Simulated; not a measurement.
Unnamed-code run on GaN (F-43m, 2 atoms in the cell): self-consistent single point.

Method of the run: PBE0 (plane waves, PAW; the unnamed code).

```yaml
crystal:
  lattice:
    - [0.00000, 2.25350, 2.25350]
    - [2.25350, 0.00000, 2.25350]
    - [2.25350, 2.25350, 0.00000]
  atoms:
    - { symbol: Ga, position: [0.00000, 0.00000, 0.00000] }
    - { symbol: N, position: [0.75000, 0.75000, 0.75000] }
```

Reference input (self-consistent single point, DFT, PBE0, plane waves, default PAW files): basis.ecutwfc = 30.9 Ry; kpoints.mp_grid.grid = 9 9 9; hamiltonian.xc = pbe0; hamiltonian.pseudopotentials = {kind: paw}, with the files named one by one; scf.occupations.method = gaussian; scf.occupations.width = 0.0037 Ry. This run's input differs from it in these lines:

Input for the unnamed code:
```diff
@@ -12,3 +12,3 @@
 kpoints:
-  mp_grid: { grid: [9, 9, 9] }
+  mp_grid: { grid: [7, 7, 7] }
 hamiltonian:
```

Log, with long lists cut:

```
   [... inner SCF lines left out ...]
SCF 1 stopped early in 2 iterations: F = -4167.900125 eV  dr2 = 1.14e-5
Functional: x = 0.75 pbe(κ = 0.804, μ = 0.2195149727645171) + 0.25 exact, c = pbe(β = 0.06672455060314922)
Exchange kernel: α = 0.2500, full range, Wigner–Seitz truncation, v(0) = 13693.3593 eV·Å³, q-mesh 7×7×7, nearest image of the exchange supercell L = 22.31 Å, …
SCF 2 stopped early in 6 iterations: F = -4168.496386 eV  dr2 = 7.24e-6
hybrid outer 1: dexx = +1.126e-2 eV, tail = 3.84e-5 eV
Exchange kernel: α = 0.2500, full range, Wigner–Seitz truncation, v(0) = 13693.3593 eV·Å³, q-mesh 7×7×7, nearest image of the exchange supercell L = 22.31 Å, …
SCF 3 converged in 3 iterations: F = -4168.496144 eV  dr2 = 4.10e-9
hybrid outer 2: dexx = +6.100e-7 eV, tail = 2.77e-8 eV, Δε = 3.67e-3 eV (about 1.25e-4 eV left of the loop's levels)
hybrid SCF converged: 2 outer / 9 inner (+2 warm-up), last move |dexx| = 6.10e-7 eV, tail = 2.77e-8 eV
Stability not checked (fock_operator)
Free energy (F): -4168.496144 eV
Frozen-core exchange: fock
Internal energy: -4168.496144 eV  (E = F + TS)
E sigma→0 (E₀):  -4168.496144 eV
Fermi energy:    10.271955 eV
--- Forces (eV/Å), atoms counted from 1 ---
  atom   1  Ga    -0.00000000     0.00000000     0.00000000
  atom   2  N      0.00000000    -0.00000000     0.00000000
--- Stress (GPa, compression-positive) ---
       -1.399014       0.000000       0.000000
       -0.000000      -1.399014       0.000000
       -0.000000       0.000000      -1.399014
  P = ⅓ Tr σ = -1.3990 GPa (-13.990 kbar)
  The stress holds the Pulay correction. Without it, at fixed plane waves, as pw.x and ABINIT print it: P = -1.8390 GPa
```

The run converged, with 11 iterations in all over 3 SCF loops. Against the reference run the free energy stays essentially unchanged (within 1 meV/atom), the pressure moves little (-1.38 to -1.40 GPa) and the gap on the mesh goes from 3.629 to 3.641 eV.

The starting cell comes from a database of computed structures (which also holds hypothetical and non-ambient phases and stackings), without a prior relaxation at this level. The unnamed code's pressure includes its estimate of the finite-basis (Pulay) stress.
